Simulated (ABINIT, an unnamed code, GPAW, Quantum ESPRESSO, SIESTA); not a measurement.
## YMg₆Si (P1, 8 atoms in the cell) computed with different codes at matched settings

Self-consistent single point, at a second geometry (lattice scaled by 0.98). First geometry:

```
CELL_PARAMETERS angstrom
      4.95038     0.00000     0.00000
      0.00000     3.27715     5.58258
      0.00000    -3.27715     5.58258
ATOMIC_POSITIONS crystal
  Y  0.99904 0.82821 0.82370
  Mg 0.00307 0.33323 0.84198
  Mg 0.99675 0.82642 0.32549
  Mg 0.99901 0.32323 0.32549
  Mg 0.48222 0.17251 0.66090
  Mg 0.50921 0.66217 0.16922
  Mg 0.50764 0.16882 0.18245
  Si 0.50306 0.68540 0.67075
```

Shared settings, as the unnamed code writes them: kpoints.mp_grid.grid = 3 3 3; scf.occupations.method = fermi_dirac; scf.occupations.width = 0.1 eV. Potentials and cutoffs stand in the table.

```csv
code,model,ΔF from the first geometry (meV/atom),pressure (GPa),largest force (eV/Å),cutoff
ABINIT,"LDA (PW92), norm-conserving pseudopotentials (PseudoDojo nc-sr-04 LDA standard)",-7.9,0.40,0.548,84 Ry
SIESTA,"LDA PW92, numerical atomic orbitals DZP, PseudoDojo LDA standard norm-conserving potentials (rewritten from UPF to PSML)",2.8,2.09,0.682,grid 400 Ry
GPAW,"LDA (Perdew-Wang 92), GPAW PAW datasets LDA (gpaw-data 1.0.1)",-8.6,0.35,0.547,850 eV
unnamed code,"LDA (PW92), PAW files made with PBE",-8.5,0.35,0.547,default
Quantum ESPRESSO,"LDA (PW92), PseudoDojo standard norm-conserving (LDA) pseudopotentials",-7.9,0.41,0.548,85 Ry
```

Size of the force on each atom (eV/Å): Sizes of forces hide their directions.

```tsv
code	Y1	Mg2	Mg3	Mg4	Mg5	Mg6	Mg7	Si8
ABINIT	0.390	0.346	0.424	0.442	0.548	0.359	0.368	0.263
SIESTA	0.401	0.490	0.540	0.628	0.682	0.393	0.600	0.314
GPAW	0.389	0.345	0.424	0.440	0.547	0.359	0.366	0.263
unnamed code	0.387	0.344	0.423	0.441	0.547	0.359	0.367	0.264
Quantum ESPRESSO	0.390	0.346	0.424	0.442	0.548	0.359	0.368	0.263
```

The spread over the programs that give each value: ΔF from the first geometry within 11.4 meV/atom; pressure within 1.74 GPa; largest force within 0.135 eV/Å.

SIESTA uses small atom-centred bases, whose incompleteness enters pressures, forces and empty levels differently from a plane-wave cutoff. The unnamed code's pressure is given at a fixed set of plane waves, as the other plane-wave codes print theirs. In the pressure, SIESTA (by 1.72) lies more than 1 GPa from the median of the plane-wave programs. In the force vectors, SIESTA (by 0.238) lies more than 0.08 eV/Å from the median of the plane-wave programs.

The shared mesh is coarse (it stands for a supercell whose shortest vector is 15 Å), so the values are not converged in it.

The starting cell comes from a database of computed structures (which also holds hypothetical and non-ambient phases and stackings), without a prior relaxation at this level. Its atoms were displaced at random from the sites of space group no. 38. For this run, on top of that: lattice scaled by 0.98.

Left out of this page: CP2K (unsound by tests on forces, stress, charge or solver warnings).

Keys are those of the unnamed code.
